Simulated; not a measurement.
# Fe(100) / 1 layer Al(100) / Fe(100): resistance against film thickness, part 2 of 3

How does the resistance across the layers grow with the film in Fe(100) / 1 layer Al(100) / Fe(100)?

unnamed code; plane-wave DFT, PBE, PAW files, collinear spin; ballistic transport by layer matching (Landauer), zero bias; PAW set soft_1.

So far: Set-up; With 1 layer.

### 2. With 1 layer (continued)

ELF in the ca plane at fractional y = 0.000, with atoms of Fe and Al within 0.2 Å of it. It is the smooth field of the valence electrons, not physical close to the nuclei.

Ten even steps from '0' (0.06) to '9' (0.89), each cell a mean:
```
86213126852131268511355100155311586213126851
32123212321232123212355422454321232123212321
11233321112333211123345666654332111233321112
23333333233333322333334666643333322333333233
12333332123333321233345666653333212333332123
11133311111332111123345544554331111133311111
64123214541231245312355200355311454123114541
97212127962121389611354021155311697213127962
```
Columns run along c (16.0 Å, from fractional 0.04 to 0.81 of the cell), rows up along a (2.9 Å). Atoms in or near the plane, at fractional coordinates: Fe at (0.17, 0.00), Fe at (0.31, 0.00), Al at (0.47, 0.00), Fe at (0.62, 0.00), Fe at (0.76, 0.00).

The lead's potential steps by 8.7 meV from period to period, small in itself. The program estimates the junction's conductance to 4.3 % from the k-mesh, 0.8 % from the leads' distance from neutral and 5.4 % from their steps.

By hand: 1/G − 1/G_lead = 1/0.4084 − 1/1.361 = 1.71 fΩ m² with G in 10¹⁵ S/m²; the program, which takes the two spins apart, gives 1.53.

### 3. With 3 layers, k-mesh 13×13×1, film layers 3

The stack now holds 3 film layers; the k-mesh follows the cell, and the energies span -0.27 to 0.27 eV.

System of this step: Fe(100) / 3 layers Al(100) / Fe(100). The cell holds 16 atoms: 13 Fe and 3 Al. Its edges and angles: a = 2.866 Å, b = 2.866 Å, c = 24.687 Å, α = 90.0°, β = 90.0°, γ = 90.0°. It derives from Fe and Al. Regions: lead, 13 atoms (13 Fe); films, 3 atoms (3 Al). The structure is stacked along c, and the current runs across the ab planes.

Input file input.yaml:

```yaml
crystal:
  lattice:
    - [2.8665, 0.0, 0.0]
    - [0.0, 2.8665, 0.0]
    - [0.0, 0.0, 24.6866237424]
  atoms:
    - { symbol: Fe, position: [0.0, 0.0, 0.0290288785], spin: 3.0 }
    - { symbol: Fe, position: [0.5, 0.5, 0.0870866354], spin: 3.0 }
    - { symbol: Fe, position: [0.0, 0.0, 0.1451443923], spin: 3.0 }
    - { symbol: Fe, position: [0.5, 0.5, 0.2032021492], spin: 3.0 }
    - { symbol: Fe, position: [0.0, 0.0, 0.2612599061], spin: 3.0 }
    - { symbol: Fe, position: [0.5, 0.5, 0.319317663], spin: 3.0 }
    - { symbol: Al, position: [0.0, 0.0, 0.3892214015] }
    - { symbol: Al, position: [0.5, 0.5, 0.4709711215] }
    - { symbol: Al, position: [0.0, 0.0, 0.5527208416] }
    - { symbol: Fe, position: [0.5, 0.5, 0.6226245801], spin: 3.0 }
    - { symbol: Fe, position: [0.0, 0.0, 0.680682337], spin: 3.0 }
    - { symbol: Fe, position: [0.5, 0.5, 0.7387400939], spin: 3.0 }
    - { symbol: Fe, position: [0.0, 0.0, 0.7967978508], spin: 3.0 }
    - { symbol: Fe, position: [0.5, 0.5, 0.8548556077], spin: 3.0 }
    - { symbol: Fe, position: [0.0, 0.0, 0.9129133646], spin: 3.0 }
    - { symbol: Fe, position: [0.5, 0.5, 0.9709711215], spin: 3.0 }
magnetization:
  spin_polarized: true
kpoints:
  mp_grid: { grid: [13, 13, 1] }
hamiltonian:
  xc: pbe
  pseudopotentials: { kind: paw, paw: { folder: soft_1 } }
scf:
  occupations: { method: fermi_dirac, width: 0.1 }
output:
  transmission:
    leads: [[0, 1]]
    kmesh: [26, 26]
    e_range: [-0.27, 0.27]
    de: 0.036
  write_potential: true
  write_density: true
  volumetric_format: npy
```

Run with:

```sh
> dft run input.yaml --threads 4 --pin off --max-ram 8192MiB --backend cpu --events-out ev --progress --plain --runs-dir out
```

Numbers of over 12 decimals in the logs are rounded to 6 here.

Log:

```text
[...]
Crystal: 16 atoms, lattice volume = 202.846 Å³
Basis set: ecut = 420 eV, 3959 PW (Γ)
Bands: 154, of which v1, the nominal top of the filled ones, is band 109 counted from 1 (108 counted from 0)
Symmetry: 16 space group operations
[...]
k-points: 28 of 169
[...]
Starting moments: Σ|m| = 39 μB on 13 of 16 sites
[...]
points     : 105, standing for a mesh of 26 x 26
[...]
filled         : 14.0 meV over the level at which it is neutral
    channels       : 1.967456e0 up, 8.668639e-1 down
[...]
slowest decay  : 0.0262 /Å at (0.2692, 0.2308)
  junction   : crystal 0 to crystal 0, 0.00 to 21.82 Å
    transmission   : 6.673142e-1 up, 3.185127e-1 down
[...]
resistance     : 1.4005e-3 Ω µm² beyond half of each lead's own
[key lines of the parts left out:]
SCF converged after 20 iterations
Magnetization: 28.7895 μB (122.8948 up, 94.1052 down)
Free energy (F): -59859.163498 eV
Fermi energy:    15.208057 eV
```

Run time: 4.8 min. Hardware: 4 threads of Arm Neoverse V1, shared host; peak memory 1.7 GiB.

Numbers from this step:

```
free energy                                                                : -59859.1635 eV
energy at zero smearing                                                    : -59858.9093 eV
Fermi energy                                                               : 15.21 eV
magnetization                                                              : 28.79 μB
absolute magnetization                                                     : 30.82 μB
step of the lead's potential                                               : 7.9 meV
estimated errors of the lead's conductance                                 : 0, 3, 1.3 % (band edges, k-mesh, distance from neutral)
lead conductance per cell                                                  : 1.441 G₀
conductance of the junction                                                : 4.68e14 S/m²
junction conductance per cell                                              : 0.4960 G₀
estimated errors of the junction's conductance                             : 0.1, 0.2, 7.4, 5.4, 0.7 % (energy step, band edges, k-mesh, leads' steps, distance from neutral)
area resistance that the stack adds (contact term taken off, spin by spin) : 1.401 fΩ m²
```

Per spin. Transmission, zone mean against energy, zero at the Fermi level:

```
energy (eV)   T up  T down
     -0.270  0.639   0.431
     -0.234  0.638   0.394
     -0.198  0.618   0.348
     -0.162  0.607   0.321
     -0.126  0.631   0.318
     -0.090  0.666   0.318
     -0.054  0.673   0.347
     -0.018  0.673   0.350
      0.018  0.667   0.319
      0.054  0.654   0.279
      0.090  0.664   0.277
      0.126  0.652   0.270
      0.162  0.639   0.264
      0.198  0.634   0.260
      0.234  0.612   0.226
      0.270  0.627   0.219
```

The conductance of the junction is 4.7e14 S/m², 15 % over the 4.1e14 S/m² of the last finished run.

### 4. With 5 layers, k-mesh 13×13×1, film layers 5

The stack now holds 5 film layers; the k-mesh follows the cell, and the energies span -0.27 to 0.27 eV.

System of this step: Fe(100) / 5 layers Al(100) / Fe(100). The cell holds 18 atoms: 13 Fe and 5 Al. Cell: a = 2.866 Å, b = 2.866 Å, c = 28.723 Å, α = 90.0°, β = 90.0°, γ = 90.0°. It derives from Fe and Al. Regions: lead, 13 atoms (13 Fe); films, 5 atoms (5 Al). The structure is stacked along c, and the current runs across the ab planes.

input.yaml, the sections that differ from step 3:

```yaml
crystal:
  lattice:
    - [2.8665, 0.0, 0.0]
    - [0.0, 2.8665, 0.0]
    - [0.0, 0.0, 28.7228729041]
  atoms:
    - { symbol: Fe, position: [0.0, 0.0, 0.0249496282], spin: 3.0 }
    - { symbol: Fe, position: [0.5, 0.5, 0.0748488846], spin: 3.0 }
    - { symbol: Fe, position: [0.0, 0.0, 0.124748141], spin: 3.0 }
    - { symbol: Fe, position: [0.5, 0.5, 0.1746473975], spin: 3.0 }
    - { symbol: Fe, position: [0.0, 0.0, 0.2245466539], spin: 3.0 }
    - { symbol: Fe, position: [0.5, 0.5, 0.2744459103], spin: 3.0 }
    - { symbol: Al, position: [0.0, 0.0, 0.3345265051] }
    - { symbol: Al, position: [0.5, 0.5, 0.4047884385] }
    - { symbol: Al, position: [0.0, 0.0, 0.4750503718] }
    - { symbol: Al, position: [0.5, 0.5, 0.5453123051] }
    - { symbol: Al, position: [0.0, 0.0, 0.6155742384] }
    - { symbol: Fe, position: [0.5, 0.5, 0.6756548333], spin: 3.0 }
    - { symbol: Fe, position: [0.0, 0.0, 0.7255540897], spin: 3.0 }
    - { symbol: Fe, position: [0.5, 0.5, 0.7754533461], spin: 3.0 }
    - { symbol: Fe, position: [0.0, 0.0, 0.8253526025], spin: 3.0 }
    - { symbol: Fe, position: [0.5, 0.5, 0.875251859], spin: 3.0 }
    - { symbol: Fe, position: [0.0, 0.0, 0.9251511154], spin: 3.0 }
    - { symbol: Fe, position: [0.5, 0.5, 0.9750503718], spin: 3.0 }
# magnetization, kpoints, hamiltonian, scf, output: as in step 3
```

Log:

```text
[...]
Crystal: 18 atoms, lattice volume = 236.011 Å³
Basis set: ecut = 420 eV, 4619 PW (Γ)
Bands: 158, of which v1, the nominal top of the filled ones, is band 112 counted from 1 (111 counted from 0)
Symmetry: 16 space group operations
[...]
k-points: 28 of 169
[...]
Starting moments: Σ|m| = 39 μB on 13 of 18 sites
[...]
points     : 105, standing for a mesh of 26 x 26
[...]
filled         : 14.6 meV over the level at which it is neutral
    channels       : 1.967456e0 up, 8.668639e-1 down
[...]
slowest decay  : 0.0243 /Å at (0.2692, 0.2308)
  junction   : crystal 0 to crystal 0, 0.00 to 25.86 Å
    transmission   : 5.372762e-1 up, 1.240441e-1 down
[...]
resistance     : 2.3237e-3 Ω µm² beyond half of each lead's own
[key lines of the parts left out:]
SCF converged after 20 iterations
Magnetization: 28.7023 μB (125.8511 up, 97.1489 down)
Free energy (F): -60934.271809 eV
Fermi energy:    14.170770 eV
```

It took 5.6 min on 4 threads; peak memory 2 GiB; 20 min of CPU time.

Numbers from this step:

| Property | Result |
| --- | --- |
| free energy | -60934.2718 eV |
| energy at zero smearing | -60934.0060 eV |
| Fermi energy | 14.17 eV |
| magnetization | 28.70 μB |
| absolute magnetization | 30.71 μB |
| step of the lead's potential | 7.3 meV |
| estimated errors of the lead's conductance | 0, 3, 1.4 % (band edges, k-mesh, distance from neutral) |
| lead conductance per cell | 1.440 G₀ |
| conductance of the junction | 3.22e14 S/m² |
| junction conductance per cell | 0.3412 G₀ |
| estimated errors of the junction's conductance | 0.2, 0.4, 8.5, 5.2, 1 % (energy step, band edges, k-mesh, leads' steps, distance from neutral) |
| area resistance that the stack adds (contact term taken off, spin by spin) | 2.324 fΩ m² |

Per spin. Table of transmission, zone mean by energy, zero at the Fermi level:

```
energy (eV)   T up  T down
     -0.270  0.538   0.217
     -0.234  0.524   0.247
     -0.198  0.504   0.220
     -0.162  0.508   0.195
     -0.126  0.519   0.171
     -0.090  0.542   0.178
     -0.054  0.552   0.158
     -0.018  0.557   0.143
      0.018  0.537   0.124
      0.054  0.527   0.129
      0.090  0.538   0.116
      0.126  0.539   0.120
      0.162  0.538   0.126
      0.198  0.555   0.143
      0.234  0.539   0.152
      0.270  0.529   0.149
```

The conductance of the junction is 3.2e14 S/m², 31 % under the 4.7e14 S/m² of the last finished run.

### 5. With 7 layers, k-mesh 13×13×1, film layers 7

The stack now holds 7 film layers; the k-mesh follows the cell, and the energies span -0.27 to 0.27 eV.

System of this step: Fe(100) / 7 layers Al(100) / Fe(100). The cell holds 20 atoms: 13 Fe and 7 Al. Cell: a = 2.866 Å, b = 2.866 Å, c = 32.759 Å, α = 90.0°, β = 90.0°, γ = 90.0°. It derives from Fe and Al. Regions: lead, 13 atoms (13 Fe); films, 7 atoms (7 Al). The structure is stacked along c, and the current runs across the ab planes.

input.yaml, the sections that differ from step 4:

```yaml
crystal:
  lattice:
    - [2.8665, 0.0, 0.0]
    - [0.0, 2.8665, 0.0]
    - [0.0, 0.0, 32.7591220657]
  atoms:
    - { symbol: Fe, position: [0.0, 0.0, 0.0218755862], spin: 3.0 }
    - { symbol: Fe, position: [0.5, 0.5, 0.0656267587], spin: 3.0 }
    - { symbol: Fe, position: [0.0, 0.0, 0.1093779312], spin: 3.0 }
    - { symbol: Fe, position: [0.5, 0.5, 0.1531291037], spin: 3.0 }
    - { symbol: Fe, position: [0.0, 0.0, 0.1968802762], spin: 3.0 }
    - { symbol: Fe, position: [0.5, 0.5, 0.2406314487], spin: 3.0 }
    - { symbol: Al, position: [0.0, 0.0, 0.2933095176] }
    - { symbol: Al, position: [0.5, 0.5, 0.354914483] }
    - { symbol: Al, position: [0.0, 0.0, 0.4165194484] }
    - { symbol: Al, position: [0.5, 0.5, 0.4781244138] }
    - { symbol: Al, position: [0.0, 0.0, 0.5397293791] }
    - { symbol: Al, position: [0.5, 0.5, 0.6013343445] }
    - { symbol: Al, position: [0.0, 0.0, 0.6629393099] }
    - { symbol: Fe, position: [0.5, 0.5, 0.7156173788], spin: 3.0 }
    - { symbol: Fe, position: [0.0, 0.0, 0.7593685513], spin: 3.0 }
    - { symbol: Fe, position: [0.5, 0.5, 0.8031197238], spin: 3.0 }
    - { symbol: Fe, position: [0.0, 0.0, 0.8468708963], spin: 3.0 }
    - { symbol: Fe, position: [0.5, 0.5, 0.8906220688], spin: 3.0 }
    - { symbol: Fe, position: [0.0, 0.0, 0.9343732413], spin: 3.0 }
    - { symbol: Fe, position: [0.5, 0.5, 0.9781244138], spin: 3.0 }
# magnetization, kpoints, hamiltonian, scf, output: as in step 4
```

Log:

```text
[...]
Crystal: 20 atoms, lattice volume = 269.176 Å³
Basis set: ecut = 420 eV, 5273 PW (Γ)
Bands: 161, of which v1, the nominal top of the filled ones, is band 115 counted from 1 (114 counted from 0)
Symmetry: 16 space group operations
[...]
k-points: 28 of 169
[...]
Starting moments: Σ|m| = 39 μB on 13 of 20 sites
[...]
points     : 105, standing for a mesh of 26 x 26
[...]
filled         : 14.4 meV over the level at which it is neutral
    channels       : 1.967456e0 up, 8.668639e-1 down
[...]
slowest decay  : 0.0261 /Å at (0.2692, 0.2308)
  junction   : crystal 0 to crystal 0, -0.00 to 29.89 Å
    transmission   : 4.752835e-1 up, 7.827122e-2 down
[...]
resistance     : 2.8129e-3 Ω µm² beyond half of each lead's own
[key lines of the parts left out:]
SCF converged after 20 iterations
Magnetization: 28.5719 μB (128.7859 up, 100.2141 down)
Free energy (F): -62009.306922 eV
Fermi energy:    13.383899 eV
```

Run time: 6.2 min. Hardware: 4 threads; peak memory 2.2 GiB.

This step gave:

| Item | Value |
| --- | --- |
| free energy | -62009.3069 eV |
| energy at zero smearing | -62009.0293 eV |
| Fermi energy | 13.38 eV |
| magnetization | 28.57 μB |
| absolute magnetization | 30.70 μB |
| step of the lead's potential | 8.1 meV |
| conductance of the junction | 2.75e14 S/m² |
| junction conductance per cell | 0.2912 G₀ |
| estimated errors of the junction's conductance | 0.2, 0.4, 11.1, 7.5, 1.9 % (energy step, band edges, k-mesh, leads' steps, distance from neutral) |
| area resistance that the stack adds (contact term taken off, spin by spin) | 2.813 fΩ m² |

Per spin. Table of transmission, zone mean by energy, zero at the Fermi level:

```
energy (eV)   T up  T down
     -0.270  0.503   0.267
     -0.234  0.509   0.264
     -0.198  0.528   0.237
     -0.162  0.509   0.201
     -0.126  0.524   0.177
     -0.090  0.514   0.142
     -0.054  0.517   0.103
     -0.018  0.507  0.0883
      0.018  0.475  0.0783
      0.054  0.464  0.0844
      0.090  0.461  0.0812
      0.126  0.473  0.0769
      0.162  0.481  0.0844
      0.198  0.472  0.0855
      0.234  0.470   0.106
      0.270  0.488   0.111
```

The conductance of the junction is 2.7e14 S/m², 15 % under the 3.2e14 S/m² of the last finished run, no more than the error estimates, leads' steps apart, of 8.5 and 11 % together.

### 6. With 9 layers, k-mesh 13×13×1, film layers 9

The stack now holds 9 film layers; the k-mesh follows the cell, and the energies span -0.27 to 0.27 eV.

System of this step: Fe(100) / 9 layers Al(100) / Fe(100). The cell holds 22 atoms: 13 Fe and 9 Al. Cell: a = 2.866 Å, b = 2.866 Å, c = 36.795 Å, α = 90.0°, β = 90.0°, γ = 90.0°. It derives from Fe and Al. Regions: lead, 13 atoms (13 Fe); films, 9 atoms (9 Al). The structure is stacked along c, and the current runs across the ab planes.

input.yaml, the sections that differ from step 5:

```yaml
crystal:
  lattice:
    - [2.8665, 0.0, 0.0]
    - [0.0, 2.8665, 0.0]
    - [0.0, 0.0, 36.7953712273]
  atoms:
    - { symbol: Fe, position: [0.0, 0.0, 0.0194759552], spin: 3.0 }
    - { symbol: Fe, position: [0.5, 0.5, 0.0584278655], spin: 3.0 }
    - { symbol: Fe, position: [0.0, 0.0, 0.0973797758], spin: 3.0 }
    - { symbol: Fe, position: [0.5, 0.5, 0.1363316861], spin: 3.0 }
    - { symbol: Fe, position: [0.0, 0.0, 0.1752835964], spin: 3.0 }
    - { symbol: Fe, position: [0.5, 0.5, 0.2142355067], spin: 3.0 }
    - { symbol: Al, position: [0.0, 0.0, 0.2611350822] }
    - { symbol: Al, position: [0.5, 0.5, 0.3159823229] }
    - { symbol: Al, position: [0.0, 0.0, 0.3708295635] }
    - { symbol: Al, position: [0.5, 0.5, 0.4256768042] }
    - { symbol: Al, position: [0.0, 0.0, 0.4805240448] }
    - { symbol: Al, position: [0.5, 0.5, 0.5353712855] }
    - { symbol: Al, position: [0.0, 0.0, 0.5902185262] }
    - { symbol: Al, position: [0.5, 0.5, 0.6450657668] }
    - { symbol: Al, position: [0.0, 0.0, 0.6999130075] }
    - { symbol: Fe, position: [0.5, 0.5, 0.746812583], spin: 3.0 }
    - { symbol: Fe, position: [0.0, 0.0, 0.7857644933], spin: 3.0 }
    - { symbol: Fe, position: [0.5, 0.5, 0.8247164036], spin: 3.0 }
    - { symbol: Fe, position: [0.0, 0.0, 0.8636683139], spin: 3.0 }
    - { symbol: Fe, position: [0.5, 0.5, 0.9026202242], spin: 3.0 }
    - { symbol: Fe, position: [0.0, 0.0, 0.9415721345], spin: 3.0 }
    - { symbol: Fe, position: [0.5, 0.5, 0.9805240448], spin: 3.0 }
# magnetization, kpoints, hamiltonian, scf, output: as in step 5
```

Log:

```text
[...]
Crystal: 22 atoms, lattice volume = 302.341 Å³
Basis set: ecut = 420 eV, 5919 PW (Γ)
Bands: 165, of which v1, the nominal top of the filled ones, is band 118 counted from 1 (117 counted from 0)
Symmetry: 16 space group operations
[...]
k-points: 28 of 169
[...]
Starting moments: Σ|m| = 39 μB on 13 of 22 sites
[...]
points     : 105, standing for a mesh of 26 x 26
[...]
filled         : 13.1 meV over the level at which it is neutral
    channels       : 1.967456e0 up, 8.668639e-1 down
[...]
slowest decay  : 0.0226 /Å at (0.2692, 0.2308)
  junction   : crystal 0 to crystal 0, 0.00 to 33.93 Å
    transmission   : 5.435490e-1 up, 1.312936e-1 down
[...]
resistance     : 2.3331e-3 Ω µm² beyond half of each lead's own
[key lines of the parts left out:]
SCF converged after 20 iterations
Magnetization: 28.6835 μB (131.8418 up, 103.1582 down)
Free energy (F): -63084.312874 eV
Fermi energy:    12.778229 eV
```

Wall time 6.7 min (4 threads); peak memory 2.5 GiB; 25 min of CPU time.

This step gave:

* free energy: -63084.3129 eV
* energy at zero smearing: -63084.0198 eV
* Fermi energy: 12.78 eV
* magnetization: 28.68 μB
* absolute magnetization: 30.75 μB
* estimated errors of the lead's conductance: 0, 3, 1.2 % (band edges, k-mesh, distance from neutral)
* lead conductance per cell: 1.442 G₀
* conductance of the junction: 3.21e14 S/m²
* junction conductance per cell: 0.3408 G₀
* estimated errors of the junction's conductance: 0.1, 0.2, 10.9, 9.7, 0.9 % (energy step, band edges, k-mesh, leads' steps, distance from neutral)
* area resistance that the stack adds (contact term taken off, spin by spin): 2.333 fΩ m²

Per spin. Transmission, zone mean against energy, zero at the Fermi level:

```
energy (eV)   T up  T down
     -0.270  0.492   0.293
     -0.234  0.492   0.264
     -0.198  0.487   0.257
     -0.162  0.486   0.220
     -0.126  0.501   0.200
     -0.090  0.501   0.214
     -0.054  0.534   0.170
     -0.018  0.556   0.134
      0.018  0.544   0.131
      0.054  0.522   0.128
      0.090  0.513   0.119
      0.126  0.533   0.107
      0.162  0.531  0.0884
      0.198  0.510  0.0800
      0.234  0.510  0.0667
      0.270  0.512  0.0674
```

The conductance of the junction is 3.2e14 S/m², 17 % over the 2.7e14 S/m² of the last finished run, no more than the error estimates, leads' steps apart, of 11 and 11 % together.

### 7. All levels side by side

Times are for 4 threads of Arm Neoverse V1, shared host. The series side by side:

```
no.  film layers  area resistance that the stack adds (contact term taken off, spin by spin) (fΩ m²)  conductance of the junction (S/m²)     time  memory (GiB)
  1            1                                                                               1.534                             4.08e14   11 min           2.2
  2            3                                                                               1.401                             4.68e14  4.8 min           1.7
  3            5                                                                               2.324                             3.22e14  5.6 min           2.0
  4            7                                                                               2.813                             2.75e14  6.2 min           2.2
  5            9                                                                               2.333                             3.21e14  6.7 min           2.5
```

[end of part 2 of 3]

[Logs are printed without paths, hosts, clocks, repeated set-up lines and the standing remarks that a program may print on its own settings, such as how far it seeks lower states.]

[Hosts, paths, dates, database ids (printed as entryN), source tags and the programs' standing remarks are cut or masked in the printed files.]
